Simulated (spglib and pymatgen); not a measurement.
```
CELL_PARAMETERS angstrom
      0.00000     5.15484     5.15484
      5.15484     0.00000     5.15484
      5.15484     5.15484     0.00000
ATOMIC_POSITIONS crystal
  Tm 0.12500 0.12500 0.12500
  Tm 0.62500 0.12500 0.12500
  Tm 0.12500 0.12500 0.62500
  Tm 0.12500 0.62500 0.12500
  Sn 0.62500 0.62500 0.62500
  Sn 0.12500 0.62500 0.62500
  Sn 0.62500 0.62500 0.12500
  Sn 0.62500 0.12500 0.62500
  O  0.00000 0.00000 0.00000
  O  0.25000 0.25000 0.25000
  O  0.28452 0.28452 0.71548
  O  0.53452 0.53452 0.96548
  O  0.71548 0.71548 0.28452
  O  0.96548 0.96548 0.53452
  O  0.71548 0.28452 0.28452
  O  0.96548 0.53452 0.53452
  O  0.28452 0.71548 0.71548
  O  0.53452 0.96548 0.96548
  O  0.28452 0.71548 0.28452
  O  0.53452 0.96548 0.53452
  O  0.71548 0.28452 0.71548
  O  0.96548 0.53452 0.96548
```

Q: Compute the reciprocal basis b1, b2, b3 (a_i·b_j = 2π δ_ij).

A: rows in 1/Å:
```
-0.6094   0.6094   0.6094
 0.6094  -0.6094   0.6094
 0.6094   0.6094  -0.6094
```

Zone volume 0.9054 Å⁻³.

Q: Reduce the Γ-centred 4×4×4 Monkhorst–Pack mesh by symmetry and time reversal: how many points are left?

A: 8 of 64.

Q: Which high-symmetry points and path would a band plot use?

A: One answer among several that fit: the path of Hinuma et al. (seekpath, lattice type cF2): Γ–X, X–U, K–Γ, Γ–L, L–W, W–X.

```tsv
point	k1	k2	k3
Γ	0.0000	0.0000	0.0000
X	0.5000	0.0000	0.5000
U	0.6250	0.2500	0.6250
K	0.3750	0.3750	0.7500
L	0.5000	0.5000	0.5000
W	0.5000	0.2500	0.7500
```

The structure is the DFT-relaxed one (GGA, GGA+U or r2SCAN) of Materials Project entry mp-3334. By spglib and pymatgen, symprec 0.01 Å.
